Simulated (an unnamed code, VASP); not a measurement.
# TaAl (linear Ta-Al chain): VASP beside the unnamed code

Aim: how closely do two programs agree when they are given the same cell, functional and k mesh? The structure shown is the end of the unnamed-code relaxation below.

Method: plane waves, with VASP 6.6.1 beside it; PBE, in the unnamed code.

### Step 1. Set-up

The cell holds 2 atoms: 1 Ta and 1 Al. Cell: a = 7.500 Å, b = 7.500 Å, c = 5.479 Å, α = 90.0°, β = 90.0°, γ = 90.0°. Vacuum lies along a and b. The structure's axis is c.

### Step 2. The unnamed code: relaxation, PBE

The unnamed code runs on its default PAW (the set named soft_2) files.

This run makes the geometry at which the two programs are then compared.

input.yaml reads:

```yaml
crystal:
  lattice:
    - [7.5, 0.0, 0.0]
    - [0.0, 7.5, 0.0]
    - [0.0, 0.0, 5.6454]
  atoms:
    - { symbol: Ta, position: [0.5, 0.5, 0.0], spin: 2.0 }
    - { symbol: Al, position: [0.5, 0.5, 0.5], spin: 0.5 }
magnetization:
  spin_polarized: true
kpoints:
  mp_grid: { grid: [1, 1, 15] }
scf:
  occupations: { method: fermi_dirac, width: 0.05 }
hamiltonian:
  xc: pbe
relax:
  cell: { fix: [a, b, alpha, beta, gamma] }
  max_steps: 60
```

Run with:

```
$ dft run input.yaml --threads 4 --pin off --max-ram 8192MiB --backend cpu --events-out ev --progress --plain --runs-dir out
```

Numbers of over 12 decimals in the logs are rounded to 6 here.

Output:

```text
Engine: dft, aarch64-unknown-linux-gnu
Pseudopotentials: kind: paw
Pseudopotential: Ta, paw, valence charge 13, recommended cutoff 420 eV (normal), Ta.paw
Pseudopotential: Al, paw, valence charge 3, recommended cutoff 420 eV (normal), Al.paw
Functional definition: PBE
  parameter kappa = 0.804
  parameter beta = 0.066725
  exchange = pbe_x(kappa = kappa, mu = beta*pi^2/3)
  correlation = pbe_c(beta = beta)
Crystal: 2 atoms, lattice volume = 317.554 Å³
Basis set: ecut = 420 eV, 6211 PW (Γ), exchange–correlation on 108×108×80 points (8 copies of the dense FFT grid, shifted against one another)
Bands: 14, of which v1, the nominal top of the filled ones, is band 8 counted from 1 (7 counted from 0)
Symmetry: 16 space group operations
Space group: P4/mmm (ITA 123), of the structure as read, at distance tolerance 6.8e-5 Å
Magnetic group: BNS 123.339 (UNI 999), of the structure as read, at distance tolerance 6.8e-5 Å
k-points: 8 of 15
Non-local potential: Ta, projectors of the file, l = 0: 3, l = 1: 2, l = 2: 2, l = 3: 1
Non-local potential: Al, projectors of the file, l = 0: 2, l = 1: 2, l = 2: 1
PAW form: soft (Blöchl's): semilocal exchange-correlation on the pseudo side does not see the compensation charge
PAW one-centre angular grid: Ta, 590 points (default); XC on 64 Gauss nodes
PAW one-centre angular grid: Al, 110 points (default); XC on 64 Gauss nodes
Initial density: superposition of atomic densities (neutral atoms: chi_scale 0, normalization atom)
Starting moments: Σ|m| = 2.5 μB on 2 of 2 sites
Initial wavefunctions: pseudopotential atomic-orbital guess
Functional: x = pbe(κ = 0.804, μ = 0.219515), c = pbe(β = 0.066725)
SCF iter   1: F=—  HF=-10461.150059 eV  |F-HF|=—  |Δ(HF+E_count)|=         —  Δρ=1.07e-2 (↑1.07e-2 ↓8.04e-3)  dr2=1.54e0  dr2_m=5.10e-2  M=3.076 μB ∫|m|=3.076 μB  β_m=0.30  ethr=3.10e-3  ⟨swp⟩=6.9  Hψ=1290  notcnv=0
Mixer restart at iter 1: flushing history
preconditioner: auto → LDOS  [metal: Δε(μ)=0.012 eV  Ē_g=3.278 eV  σ=0.050 eV  W_gap=0.06  n_scr=26 (ndim 8)  ℏωp=5.9 eV  f_vac=0.531  D(μ)=11.83/eV (n_scr^D=88)]
spin=Collinear: LDOS preconditioning applied to the charge; magnetization (m = ρ↑ − ρ↓) channel mixes plain (no charge-response kernel on spin).
SCF iter   2: F=—  HF=-10461.262346 eV  |F-HF|=—  |Δ(HF+E_count)|=   1.12e-1  Δρ=7.79e-3 (↑7.79e-3 ↓6.12e-3)  dr2=7.34e-1  dr2_m=4.35e-2  M=3.272 μB ∫|m|=3.272 μB  β_m=0.58  ethr=3.10e-3  ⟨swp⟩=2.0  Hψ=405  notcnv=0
SCF iter   3: F=—  HF=-10461.445086 eV  |F-HF|=—  |Δ(HF+E_count)|=   1.83e-1  Δρ=6.68e-3 (↑6.68e-3 ↓3.86e-3)  dr2=9.87e-2  dr2_m=4.86e-2  M=3.983 μB ∫|m|=3.983 μB  β_m=0.79  ethr=3.10e-3  ⟨swp⟩=2.6  Hψ=427  notcnv=0
SCF iter   4: F=—  HF=-10461.720705 eV  |F-HF|=—  |Δ(HF+E_count)|=         —  Δρ=4.56e-3 (↑4.56e-3 ↓2.46e-3)  dr2=9.54e-2  dr2_m=2.46e-2  M=4.559 μB ∫|m|=4.559 μB  β_m=0.79  ethr=6.17e-4  ⟨swp⟩=2.7  Hψ=484  notcnv=0
Mixer restart at iter 4: flushing history
SCF iter   5: F=—  HF=-10461.760464 eV  |F-HF|=—  |Δ(HF+E_count)|=   3.98e-2  Δρ=1.96e-3 (↑1.96e-3 ↓9.58e-4)  dr2=1.45e-2  dr2_m=2.14e-3  M=4.637 μB ∫|m|=4.637 μB  β_m=0.90  ethr=5.96e-4  ⟨swp⟩=2.3  Hψ=387  notcnv=0  defer=1
SCF iter   6: F=—  HF=-10461.780989 eV  |F-HF|=—  |Δ(HF+E_count)|=   2.05e-2  Δρ=6.03e-4 (↑6.03e-4 ↓3.25e-4)  dr2=4.63e-3  dr2_m=1.61e-4  M=4.662 μB ∫|m|=4.662 μB  β_m=0.92  ethr=9.03e-5  ⟨swp⟩=2.8  Hψ=432  notcnv=0  defer=1
SCF iter   7: F=—  HF=-10461.782403 eV  |F-HF|=—  |Δ(HF+E_count)|=   1.41e-3  Δρ=3.41e-4 (↑3.41e-4 ↓1.85e-4)  dr2=4.34e-4  dr2_m=1.39e-4  M=4.664 μB ∫|m|=4.664 μB  β_m=0.96  ethr=2.89e-5  ⟨swp⟩=2.4  Hψ=417  notcnv=0  defer=1
SCF iter   8: F=—  HF=-10461.782506 eV  |F-HF|=—  |Δ(HF+E_count)|=   1.03e-4  Δρ=4.99e-5 (↑4.99e-5 ↓4.17e-5)  dr2=1.93e-5  dr2_m=1.71e-6  M=4.663 μB ∫|m|=4.663 μB  β_m=0.91  ethr=2.72e-6  ⟨swp⟩=2.7  Hψ=449  notcnv=0  defer=1
SCF iter   9: F=—  HF=-10461.782469 eV  |F-HF|=—  |Δ(HF+E_count)|=   3.72e-5  Δρ=1.33e-5 (↑1.33e-5 ↓1.00e-5)  dr2=1.44e-6  dr2_m=9.71e-8  M=4.664 μB ∫|m|=4.664 μB  β_m=0.96  ethr=1.20e-7  ⟨swp⟩=2.5  Hψ=393  notcnv=0  defer=1
SCF iter  10: F=—  HF=-10461.782471 eV  |F-HF|=—  |Δ(HF+E_count)|=   1.87e-6  Δρ=2.19e-6 (↑2.19e-6 ↓1.18e-6)  dr2=5.12e-8  dr2_m=3.44e-9  M=4.664 μB ∫|m|=4.664 μB  β_m=0.98  ethr=9.00e-9  ⟨swp⟩=2.5  Hψ=330  notcnv=0  defer=1
SCF iter  11: F=-10461.782471 eV  HF=-10461.782471 eV  |F-HF|=7.84e-9  |Δ(HF+E_count)|=   2.63e-8  Δρ=1.52e-6 (↑1.52e-6 ↓3.18e-7)  dr2=1.51e-8  dr2_m=1.47e-9  M=4.664 μB ∫|m|=4.664 μB  ethr=3.20e-10  ⟨swp⟩=2.0  Hψ=723  notcnv=0
SCF 1 converged in 11 iterations: F = -10461.782471 eV  dr2 = 1.51e-8
  greatest PAW one-centre occupation: 0.999 electrons in one spin orbital (limit 2), on the Ta atom at site 0 (counted from 0), in its partial waves of l = 0
[...]
spin=Collinear: Resta preconditioning applied to the charge; magnetization (m = ρ↑ − ρ↓) channel mixes plain (no charge-response kernel on spin).
SCF iter   2: F=—  HF=-10461.811746 eV  |F-HF|=—  |Δ(HF+E_count)|=   2.16e-3  Δρ=2.17e-4 (↑2.17e-4 ↓1.74e-4)  dr2=2.92e-4  dr2_m=6.14e-5  M=4.662 μB ∫|m|=4.662 μB  β_m=0.60  ethr=1.69e-5  ⟨swp⟩=2.2  Hψ=282  notcnv=0
SCF iter   3: F=—  HF=-10461.812187 eV  |F-HF|=—  |Δ(HF+E_count)|=   4.41e-4  Δρ=1.37e-4 (↑1.37e-4 ↓4.10e-5)  dr2=6.46e-5  dr2_m=1.67e-5  M=4.664 μB ∫|m|=4.664 μB  β_m=0.80  ethr=1.82e-6  ⟨swp⟩=2.1  Hψ=314  notcnv=0
SCF iter   4: F=—  HF=-10461.812341 eV  |F-HF|=—  |Δ(HF+E_count)|=   1.54e-4  Δρ=2.98e-5 (↑2.98e-5 ↓2.06e-5)  dr2=3.32e-6  dr2_m=1.08e-6  M=4.664 μB ∫|m|=4.664 μB  β_m=0.89  ethr=4.04e-7  ⟨swp⟩=2.3  Hψ=425  notcnv=0
SCF iter   5: F=—  HF=-10461.812344 eV  |F-HF|=—  |Δ(HF+E_count)|=   2.60e-6  Δρ=1.06e-5 (↑1.06e-5 ↓3.22e-6)  dr2=6.88e-7  dr2_m=9.38e-8  M=4.664 μB ∫|m|=4.664 μB  β_m=0.94  ethr=2.07e-8  ⟨swp⟩=2.4  Hψ=427  notcnv=0
SCF iter   6: F=—  HF=-10461.812345 eV  |F-HF|=—  |Δ(HF+E_count)|=   1.01e-6  Δρ=2.63e-6 (↑2.63e-6 ↓8.84e-7)  dr2=3.89e-8  dr2_m=6.14e-9  M=4.664 μB ∫|m|=4.664 μB  β_m=0.97  ethr=4.30e-9  ⟨swp⟩=2.5  Hψ=381  notcnv=0
SCF iter   7: F=-10461.812345 eV  HF=-10461.812345 eV  |F-HF|=5.30e-8  |Δ(HF+E_count)|=   3.72e-8  Δρ=3.10e-6 (↑3.10e-6 ↓3.94e-7)  dr2=7.41e-8  dr2_m=7.10e-9  M=4.664 μB ∫|m|=4.664 μB  ethr=2.43e-10  ⟨swp⟩=2.1  Hψ=714  notcnv=0
SCF 2 converged in 7 iterations: F = -10461.812345 eV  dr2 = 7.41e-8
relax step   2: F+E_penalty+E_count = -10461.81234456 eV  Δ(F+E_penalty+E_count) = -2.987e-2 eV  max|allowed force component| = 4.072e-29 eV/Å  Δτ_max = 0.0000 Å  P = -0.195 GPa  Ω = 310.915 Å³  energy of the carried Pulay correction = +2.344e-4 eV  fix = [a, b, alpha, beta, gamma]  reactions: a -0.135, b -0.135 GPa  (7 SCF iters, dr2 threshold 2.00e-7 eV, accepted)
[...]
relax step   3: F+E_penalty+E_count = -10461.81481380 eV  Δ(F+E_penalty+E_count) = -2.469e-3 eV  max|allowed force component| = 3.461e-29 eV/Å  Δτ_max = 0.0000 Å  P = -0.075 GPa  Ω = 308.199 Å³  energy of the carried Pulay correction = +3.314e-4 eV  fix = [a, b, alpha, beta, gamma]  reactions: a -0.133, b -0.133 GPa  (7 SCF iters, dr2 threshold 2.00e-7 eV, accepted)
[...]
relax step   4: F+E_penalty+E_count = -10461.81457439 eV  Δ(F+E_penalty+E_count) = +2.394e-4 eV  max|allowed force component| = 3.254e-30 eV/Å  Δτ_max = 0.0000 Å  P = -0.076 GPa  Ω = 308.199 Å³  fix = [a, b, alpha, beta, gamma]  reactions: a -0.134, b -0.134 GPa  stress off target by 3.85e-2 GPa on what of the cell is left free  SCF on the basis re-selected at this cell (its energy is not comparable with the rows above)  (7 SCF iters)
basis re-selected at this cell: Δ(F+E_penalty+E_count) = +2.394e-4 eV, ΔP = -0.001 GPa vs the last step (what re-selecting the basis moved, of the pressure what is left beyond the Pulay correction that the steps carried, after the strain that the cell walked since its last selection, with what the two solves' SCF thresholds leave and, on support functions, any second-order correction that the steps lacked; it is no m [...]
SCF converged after 7 iterations
Magnetization: 4.6629 μB (10.3315 up, 5.6685 down)
Absolute magnetization: 4.6630 μB (∫|ρ↑−ρ↓|, with the PAW one-centre terms)
Spin contamination: 0.0035 ħ² per cell (⟨S²⟩ above its minimum at these occupations)
Per-site moments (μB) at R_I (Å): [(2.077296, 1.130062), (0.253401, 1.130062)]
Free energy (F): -10461.814574 eV
Harris-Foulkes:  -10461.814574 eV  (|F-HF|=1.82e-12)
Internal energy: -10461.772207 eV  (E = F + TS)
E sigma→0 (E₀):  -10461.793391 eV
Entropy (-TS):   -0.042367 eV (-21.184 meV/atom)
Fermi energy:    -1.558340 eV
--- Per-component energies (eV) ---
  E_band       = -381.981378
  E_kinetic    = 382.600043
  E_local      = -2132.534685  (includes V_loc(G=0)·N_el)
  E_nonlocal   = 27.003683
  E_hartree    = 840.033346
  E_xc         = -251.273819
  E_vxc        = -223.621598  (∫ρ·V_xc dr)
  E_paw        = -8863.462191  (= ΣΔE_a)
  E_vpaw       = -115.495657  (= ΣTr[D̂ρ^β])
  E_aug_tail   = 0.000150  (compensation charges beyond the density's cutoff)
  E_ewald      = -464.138734
  E_smearing   = -0.042367  (= −TS)
  E_closure    = 0.000000  (closes the sum)
  Σ components = -10461.814574   (vs F -10461.814574, Δ=0.00e0)
--- Forces (eV/Å), atoms counted from 1 ---
  atom   1  Ta     0.00000000     0.00000000     0.00000000
  atom   2  Al    -0.00000000    -0.00000000     0.00000000
  max |Σ_I F_I| component: 6.11e-30 eV/Å
--- Stress (GPa, compression-positive) ---
       -0.133764       0.000000       0.000000
        0.000000      -0.133764       0.000000
        0.000000       0.000000       0.038467
  P = ⅓ Tr σ = -0.0764 GPa (-0.764 kbar)
--- Relaxed structure (3 steps of the walk, 3 accepted, 1 SCFs on fresh bases) ---
  F+E_penalty+E_count = -10461.81457439 eV   max|allowed force component| = 3.254e-30 eV/Å   (the final SCF, on the basis selected at the relaxed cell)
  cell:  # Å, volume = 308.1988 Å³
    - [7.5, 0.0, 0.0]
    - [0.0, 7.5, 0.0]
    - [0.0, 0.0, 5.479089]
  atoms:
    - { symbol: Ta, position: [0.5, 0.5, 0.0] }
    - { symbol: Al, position: [0.5, 0.5, 0.5] }
```

Run time: 5.1 s. Hardware: 4 threads of Arm Neoverse V2, shared host.

In the SCF lines HF is the Harris–Foulkes energy and dr2 the Hartree energy of the density residual, in eV; the loop may stop once dr2 is under the threshold and the program's other checks hold. Hψ counts applications of the Hamiltonian.

### Step 3. VASP: single point, PBE

The same cell, functional, mesh and smearing now go to VASP, with its own data sets.

Lines of VASP's logs that name or quote its potential files are left out.

INCAR reads:

```
SYSTEM = TaAl
PREC = Accurate
ENCUT = 500
EDIFF = 1E-06
NELM = 200
ISMEAR = -1
SIGMA = 0.05
LREAL = .FALSE.
ALGO = Normal
GGA = PE
NBANDS = 16
ISPIN = 2
MAGMOM = 2.08 0.25
LASPH = .TRUE.
LMAXMIX = 4
LORBIT = 11
LWAVE = .FALSE.
LCHARG = .FALSE.
ISIF = 2
GGA_COMPAT = .FALSE.
```

POSCAR reads:

```
TaAl
1.0
    7.5000000000      0.0000000000      0.0000000000
    0.0000000000      7.5000000000      0.0000000000
    0.0000000000      0.0000000000      5.4790894883
Ta Al
1 1
Direct
    0.5000000000      0.5000000000      0.0000000000
    0.5000000000      0.5000000000      0.5000000000
```

KPOINTS reads:

```
Automatic mesh
0
Gamma
1 1 15
0 0 0
```

Potentials, in the order of the species: Ta_pv and Al (PBE family, release 64).

Run with:

```
$ mpirun -np 1 vasp_std
```

Output:

```text
[banner, memory and clock lines left out]
running    1 mpi-ranks, on    1 nodes
 distrk:  each k-point on    1 cores,    1 groups
 distr:  one band on    1 cores,    1 groups

 POSCAR found type information on POSCAR TaAl
 POSCAR found :  2 types and       2 ions
 LDA part: xc-table for (Slater+PW92), standard interpolation
 POSCAR, INCAR and KPOINTS ok, starting setup
 FFT: planning ... GRIDC
 FFT: planning ... GRID_SOFT
 FFT: planning ... GRID
 WAVECAR not read
 entering main loop
       N       E                     dE             d eps       ncg     rms          rms(c)
DAV:   1     0.256888910607E+02    0.25689E+02   -0.56652E+03   648   0.534E+02
DAV:   2    -0.516107833382E+01   -0.30850E+02   -0.28791E+02   664   0.985E+01
DAV:   3    -0.830025674479E+01   -0.31392E+01   -0.25470E+01   776   0.194E+01
DAV:   4    -0.840183933912E+01   -0.10158E+00   -0.99898E-01   632   0.305E+00
DAV:   5    -0.840437406267E+01   -0.25347E-02   -0.25336E-02   712   0.576E-01    0.818E+00
DAV:   6    -0.742578951447E+01    0.97858E+00   -0.36780E+00   544   0.900E+00    0.767E+00
DAV:   7    -0.742893945108E+01   -0.31499E-02   -0.49521E-01   536   0.381E+00    0.355E+00
DAV:   8    -0.743307978469E+01   -0.41403E-02   -0.35870E-01   584   0.265E+00    0.194E+00
DAV:   9    -0.757152482547E+01   -0.13845E+00   -0.14603E-01   560   0.159E+00    0.139E+00
DAV:  10    -0.761231960757E+01   -0.40795E-01   -0.37004E-02   520   0.108E+00    0.661E-01
DAV:  11    -0.763234491342E+01   -0.20025E-01   -0.16911E-02   512   0.769E-01    0.350E-01
DAV:  12    -0.763054452772E+01    0.18004E-02   -0.42045E-03   520   0.263E-01    0.188E-01
DAV:  13    -0.763136450527E+01   -0.81998E-03   -0.19547E-03   512   0.211E-01    0.773E-02
DAV:  14    -0.763315418855E+01   -0.17897E-02   -0.10455E-03   512   0.139E-01    0.693E-02
DAV:  15    -0.763377596906E+01   -0.62178E-03   -0.22038E-04   536   0.773E-02    0.307E-02
DAV:  16    -0.763378092196E+01   -0.49529E-05   -0.20505E-04   512   0.729E-02    0.145E-02
DAV:  17    -0.763399434166E+01   -0.21342E-03   -0.10538E-04   512   0.478E-02    0.979E-03
DAV:  18    -0.763415692798E+01   -0.16259E-03   -0.15012E-04   512   0.486E-02    0.559E-03
DAV:  19    -0.763415736568E+01   -0.43771E-06   -0.10241E-05   528   0.158E-02    0.456E-03
DAV:  20    -0.763415859296E+01   -0.12273E-05   -0.19958E-06   560   0.847E-03    0.125E-03
DAV:  21    -0.763415820623E+01    0.38673E-06   -0.81874E-07   504   0.517E-03
   1 F= -.76341582E+01 E0= -.76129398E+01  d E =-.424367E-01  mag=     4.6632
```

Parts of OUTCAR (step 3):

```text
ion  position               nearest neighbor table
   1  0.500  0.500  0.000-   2 2.74   2 2.74
   2  0.500  0.500  0.500-   1 2.74   1 2.74

  LATTYP: Found a simple tetragonal cell.
 ALAT       =     7.5000000000
 C/A-ratio  =     0.7305452651

 Subroutine GETGRP returns: Found 16 space group operations
 (whereof 16 operations were pure point group operations)

The static configuration has the point symmetry D_4h.

 Found      8 irreducible k-points:

   k-points           NKPTS =      8   k-points in BZ     NKDIM =      8   number of bands    NBANDS=     16

   dimension x,y,z NGX =    56 NGY =   56 NGZ =   40
   dimension x,y,z NGXF=   112 NGYF=  112 NGZF=   80

   ENCUT  =  500.0 eV  36.75 Ry    6.06 a.u.  13.67 13.67  9.99*2*pi/ulx,y,z

   NELECT =      14.0000    total number of electrons

 k-points in reciprocal lattice and weights: Automatic mesh
   0.00000000  0.00000000  0.00000000       0.067
   0.00000000  0.00000000  0.06666667       0.133
   0.00000000  0.00000000  0.13333333       0.133
   0.00000000  0.00000000  0.20000000       0.133
   0.00000000  0.00000000  0.26666667       0.133
   0.00000000  0.00000000  0.33333333       0.133
   0.00000000  0.00000000  0.40000000       0.133
   0.00000000  0.00000000  0.46666667       0.133

 average (electrostatic) potential at core
       1 -45.1934       2 -83.1136

 E-fermi :  -2.3288

 spin component 1
 k-point     1 :       0.0000    0.0000    0.0000
  band No.  band energies     occupation
    ...
      4      -8.0566      1.00000
      5      -3.3579      1.00000
      6      -2.6873      0.99923
      7      -2.6873      0.99923
      8      -2.6510      0.99841
      9      -2.3258      0.48525
     10      -2.2534      0.18149
     11      -2.2534      0.18148
     12      -2.2446      0.15668
     13       0.0180      0.00000
    ...

 k-point     2 :       0.0000    0.0000    0.0667
  band No.  band energies     occupation
    ...
      5      -3.3821      1.00000
      6      -2.7987      0.99992
      7      -2.7987      0.99992
      8      -2.6487      0.99834
      9      -2.4447      0.91049
     10      -2.3238      0.47531
     11      -2.1126      0.01309
     12      -2.1126      0.01309
     13       0.2481      0.00000
     14       0.9010      0.00000
    ...

 k-point     3 :       0.0000    0.0000    0.1333
  band No.  band energies     occupation
    ...
      5      -3.5082      1.00000
      6      -2.9835      1.00000
      7      -2.9835      1.00000
      8      -2.8142      0.99994
      9      -2.6423      0.99811
     10      -2.3182      0.44734
     11      -1.8401      0.00006
     12      -1.8401      0.00006
     13       0.6245      0.00000
     14       1.1983      0.00000
    ...

 k-point     4 :       0.0000    0.0000    0.2000
  band No.  band energies     occupation
    ...
      5      -3.8699      1.00000
      6      -3.1558      1.00000
      7      -3.1558      1.00000
      8      -3.0217      1.00000
      9      -2.6327      0.99772
     10      -2.3098      0.40652
     11      -1.5233      0.00000
     12      -1.5233      0.00000
     13       0.8059      0.00000
     14       1.8778      0.00000
    ...

 k-point     5 :       0.0000    0.0000    0.2667
  band No.  band energies     occupation
    ...
      5      -4.3817      1.00000
      6      -3.2995      1.00000
      7      -3.2995      1.00000
      8      -3.0752      1.00000
      9      -2.6217      0.99715
     10      -2.3002      0.36090
     11      -1.1816      0.00000
     12      -1.1816      0.00000
     13       0.9382      0.00000
     14       1.6293      0.00000
    ...

 k-point     6 :       0.0000    0.0000    0.3333
  band No.  band energies     occupation
    ...
      5      -4.9021      1.00000
      6      -3.4095      1.00000
      7      -3.4095      1.00000
      8      -3.0827      1.00000
      9      -2.6110      0.99648
     10      -2.2909      0.31914
     11      -0.8259      0.00000
     12      -0.8259      0.00000
     13       1.0821      0.00000
     14       1.2921      0.00000
    ...

  Total       -0.2644423     -0.2644423      0.0470308      0.0000000     -0.0000000      0.0000000
  in kB       -1.3747082     -1.3747082      0.2444904      0.0000000     -0.0000000      0.0000000
  external PRESSURE =      -0.8349753 kB  Pullay stress =       0.0000000 kB

  energy-cutoff  :      500.00
  volume of cell :      308.20
      direct lattice vectors                 reciprocal lattice vectors
     7.500000000  0.000000000  0.000000000     0.133333333  0.000000000  0.000000000
     0.000000000  7.500000000  0.000000000     0.000000000  0.133333333  0.000000000
     0.000000000  0.000000000  5.479089488     0.000000000  0.000000000  0.182512077

 POSITION                                       TOTAL-FORCE (eV/Angst)
 -----------------------------------------------------------------------------------
      3.75000      3.75000      0.00000         0.000000      0.000000      0.000000
      3.75000      3.75000      2.73954         0.000000      0.000000      0.000000
 -----------------------------------------------------------------------------------
    total drift:                                0.000000      0.000000      0.000000

  FREE ENERGIE OF THE ION-ELECTRON SYSTEM (eV)
  ---------------------------------------------------
  free  energy   TOTEN  =        -7.6341582062 eV

  energy  without entropy=       -7.5917214819  energy(sigma->0) =       -7.61293984

 total charge
# of ion       s       p       d       tot
------------------------------------------
    1        0.361   5.975   2.337   8.673
    2        0.542   0.259   0.000   0.801
--------------------------------------------------
tot          0.903   6.234   2.337   9.474

 magnetization (x)
# of ion       s       p       d       tot
------------------------------------------
    1        0.101   0.029   2.193   2.322
    2       -0.002   0.126   0.000   0.124
--------------------------------------------------
tot          0.098   0.155   2.193   2.445

[... 6 further parts left out ...]
```

### Step 4. Differences

Known differences besides the potentials themselves: VASP starts from the moments at which the unnamed code ended; the data sets hold 16 valence electrons in the unnamed code (on its default PAW (the set named soft_2) files) and 14 in VASP; the cutoff is 420 eV in the unnamed code and 500 eV in VASP; the unnamed code's pressure holds a Pulay correction, VASP's none; site moments are counted in spheres of each program's own size. Total energies have different zeros and are not compared.

Both answers:

```csv
quantity,unnamed code,VASP,difference
pressure (GPa),-0.08,-0.08,+0.01
total moment (μB),4.66,4.66,0.00
moment on Ta1 (μB),2.08,2.32,-0.25
moment on Al2 (μB),0.25,0.12,+0.13
```

### Step 5. Results

```json
{
 "difference in total moment (single point, PBE)": "-2.8e-4 μB"
}
```

What this shows: The difference in total moment is -2.8e-4 μB (single point, PBE). The data sets hold unlike numbers of valence electrons (16 in the unnamed code and 14 in VASP), so part of the differences may come from the potentials. Such differences can come from data sets, numerical settings and the points named under the comparisons, not from the functional's error against experiment.

[Lines on the potential files, build, host, timing and source positions are cut from VASP's logs without a mark.]

[Logs are printed without paths, hosts, clocks, repeated set-up lines and the standing remarks that a program may print on its own settings, such as how far it seeks lower states.]

[Hosts, paths, dates, database ids (printed as entryN), source tags and the programs' standing remarks are cut or masked in the printed files.]

[VASP runs that did not converge can be left out without a line of their own.]
